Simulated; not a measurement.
DFT, PBE, plane waves, the program's default PAW files: HgI2, long cell, atoms displaced (from the phase in space group 36, mp-23173) (I12Hg6), 18 atoms. Basis and mesh were picked for this test and aren't claimed converged.

```
Item                                                          Value
------------------------------  -----------------------------------
cell                            4.48, 4.48, 41.99 Å; 90, 90, 112.7°
distance to the nearest atom                         2.59 to 2.73 Å
task                                                   single point
k mesh                                                        4×4×1
hamiltonian.xc                                                  pbe
kind of files                                                   paw
scf.occupations.method                                  fermi_dirac
scf.occupations.width                                       0.05 eV
scf.initial_density.chi_scale                                   0.1
output.forces                                                  true
binding of workers (--pin)                                      off
k-point pools (--kpoint-pools)                                    1
memory maximum (--max-ram)                                     8GiB
accuracy                                           medium (default)
basis.precision                                      auto (default)
basis.xc_grid                                           2 (default)
scf.eigensolver.kind                                 auto (default)
scf.convergence.dr2_threshold                 7.77087e-07 (default)
scf.lower_state_search                              light (default)
k-points after symmetry                                          10
bands at the start                                              180
electrons                                                       324
plane waves at Γ                                              15285
cutoff (eV)                                                     420
FFT grid                                                  30×30×288
symmetry operations                                               1
```

Settings of this run: scf.mixing.algorithm = anderson, scf.mixing.preconditioner = auto, scf.mixing.ndim = 1, scf.algorithm = auto; 4 threads.

```
iteration  dr2 (eV)    Hψ
---------  --------  ----
1            2.21e1  6663
2            1.55e0  3056
3           2.98e-1  2348
4           7.64e-2  2114
5           2.89e-2  1714
6           1.15e-2  1714
7           4.97e-3  1714
8           2.28e-3  1714
9           1.10e-3  1714
10          5.44e-4  1714
11          2.76e-4  1728
12          1.43e-4  1716
13          7.50e-5  1728
14          3.98e-5  1733
15          2.14e-5  1807
16          1.16e-5  1819
17          6.32e-6  1841
18          3.47e-6  1853
19          1.92e-6  1860
20          1.07e-6  1870
21          5.89e-7  4251
```

It converged after 21 SCF iterations (all cycles of the run, searches included).

Task: The cycle is slow. Which setting should be changed?

Result: One answer among several that fit: scf.mixing.ndim = not set (9 SCF iterations (all cycles of the run, searches included)) or scf.mixing.ndim = 16 (9 SCF iterations (all cycles of the run, searches included)) or scf.mixing.ndim = 4 (10 SCF iterations (all cycles of the run, searches included)), all else kept. The first change moves the result by: energy under 0.001 meV/atom, forces (largest component) 0.056 meV/Å. Counts are of single runs.

Keys are those of the program.
